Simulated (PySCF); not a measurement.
Gas-phase reaction: 3 CH₃GeH₃ + 2 C₃H₃ (propargyl) → 3 GeH₄ + 3 C₃H₄ (propyne)

Method: PySCF energies plus ideal-gas RRHO corrections (1 bar). † marks an energy on the PBE0/def2-TZVP geometry and frequencies; other levels use their own. MP2 and CCSD(T) freeze the core. 6-31G* has spherical d functions here. Open shells (unrestricted): C₃H₃ (propargyl) (multiplicity 2); the rest are closed-shell singlets. B3LYP is the form with VWN-RPA correlation. Ge: all electrons, no relativistic terms. MP2 isn't extrapolated to the basis-set limit. CCSD(T) isn't extrapolated to the basis-set limit. Warning, large T1 diagnostic: C₃H₃ (propargyl) (CCSD(T)/def2-TZVPP†). Warning, spin contamination: C₃H₃ (propargyl) (CCSD(T)/def2-TZVPP†, HF/6-31G*, MP2/def2-TZVPP†).

| level | ΔH°(298 K), kJ |
|---|---|
| B3LYP/def2-TZVP† | 8 |
| CCSD(T)/def2-TZVPP† | ___ |
| HF/6-31G* | 94 |
| M06-2X/def2-TZVP† | ___ |
| MP2/def2-TZVPP† | -80 |
| PBE/def2-SVP | 25 |
| PBE/def2-TZVP† | 28 |
| PBE0/def2-QZVP† | ___ |
| PBE0/def2-SVP† | 40 |
| PBE0/def2-TZVP | 41 |
| ωB97X-V/def2-TZVP† | ___ |

**Question.** What belongs in the gaps?

**Answer.** 
- CCSD(T)/def2-TZVPP†, ΔH°(298 K), kJ: -1
- M06-2X/def2-TZVP†, ΔH°(298 K), kJ: 2
- PBE0/def2-QZVP†, ΔH°(298 K), kJ: 40
- ωB97X-V/def2-TZVP†, ΔH°(298 K), kJ: 14
